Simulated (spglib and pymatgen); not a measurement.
Space group Pnma (No. 62); a = 10.084 Å, b = 5.802 Å, c = 9.163 Å, α = β = γ = 90.00°

```csv
atom,site,symmetry,x,y,z
Cs,4c,.m.,0.4770,0.2500,0.1480
P,4c,.m.,0.1650,0.2500,0.9094
Pb,4c,.m.,0.1572,0.7500,0.0876
O,4c,.m.,0.0579,0.2500,0.0346
O,4c,.m.,0.0966,0.2500,0.7579
O,8d,1,0.2465,0.5295,0.4281
```

Primitive lattice vectors (Å):
```
10.0839   0.0000   0.0000
 0.0000   5.8016   0.0000
 0.0000   0.0000   9.1627
```

**Question.** Compute the reciprocal basis b1, b2, b3 (a_i·b_j = 2π δ_ij).

**Answer.** rows in 1/Å:
```
0.6231  0.0000  0.0000
0.0000  1.0830  0.0000
0.0000  0.0000  0.6857
```

Zone volume 0.4627 Å⁻³.

**Question.** How many irreducible k-points remain of a Γ-centred 4×6×4 mesh, with time reversal?

**Answer.** 36 of 96.

Coordinates from mp-1192530 of the Materials Project (computed, not measured). Analysis: spglib and pymatgen, 0.01 Å.
